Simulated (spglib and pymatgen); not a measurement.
P$_{2}$W structure problem

An unreduced description of a crystal follows.

```xyz
6
Lattice="-3.6643 0.0000 6.5227 -0.5747 -1.5953 -6.5227 0.5747 -1.5953 6.5227" Properties=species:S:1:pos:R:3 pbc="T T T"
P     -1.4655    -0.2814     3.5141
P     -1.9247    -1.8766     0.7395
P     -3.1669    -1.8766     5.9626
P     -3.0513    -1.8766     9.7107
W     -0.1327    -0.2814     1.4400
W     -0.7197    -1.8766     5.2621
```

Q: Determine the space group and list the independent atoms.

A: Monoclinic, point group 2/m, Pearson symbol mS12; the primitive cell holds 6 atoms. Sites, in one of the equivalent choices of origin:

Space group C2/m (No. 12); a = 8.478 Å, b = 3.191 Å, c = 7.482 Å, α = γ = 90.00°, β = 119.33°

```
atom  site  symmetry       x       y       z
----  ----  --------  ------  ------  ------
P       4i         m  0.1382  0.0000  0.0250
P       4i         m  0.0998  0.5000  0.4004
W       4i         m  0.1580  0.0000  0.7070
```

The structure is the DFT-relaxed one (GGA, GGA+U or r2SCAN) of Materials Project entry mp-11329. By spglib and pymatgen, symprec 0.01 Å.
